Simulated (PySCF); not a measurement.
Gas-phase reaction: 3 SnH2Cl2 = 2 SnHCl + SnH4 + 4 Cl

Energies from PySCF, thermal terms from the rigid-rotor harmonic-oscillator model, ideal gas at 1 bar. † marks an energy on the PBE0/def2-TZVP geometry and frequencies. MP2 and CCSD(T) freeze the core. Open shells (unrestricted): Cl (multiplicity 2); the rest are closed-shell singlets. Spin-orbit splitting is ignored; it lowers the true energy and changes the entropy of Cl. B3LYP is the form with VWN-RPA correlation. Sn: scalar-relativistic def2 core potential, no spin-orbit coupling. SnH2Cl2, SnHCl: computed as isolated molecules; such fragments, hydroxides, amides, oligomers or adducts are transient or little studied in the gas. MP2 isn't extrapolated to the basis-set limit. CCSD(T) isn't extrapolated to the basis-set limit.

| level | ΔH°(298 K), kJ |
|---|---|
| B3LYP/def2-TZVP† | ? |
| CCSD(T)/def2-SVP† | 1103 |
| MP2/def2-SVP† | 1183 |
| PBE/def2-TZVP† | 1212 |
| LDA/def2-TZVP† | ? |
| ωB97X-V/def2-TZVP† | ? |

### Question
What belongs in the gaps?

### Answer

- B3LYP/def2-TZVP†, ΔH°(298 K), kJ: 1122
- LDA/def2-TZVP†, ΔH°(298 K), kJ: 1419
- ωB97X-V/def2-TZVP†, ΔH°(298 K), kJ: 1246
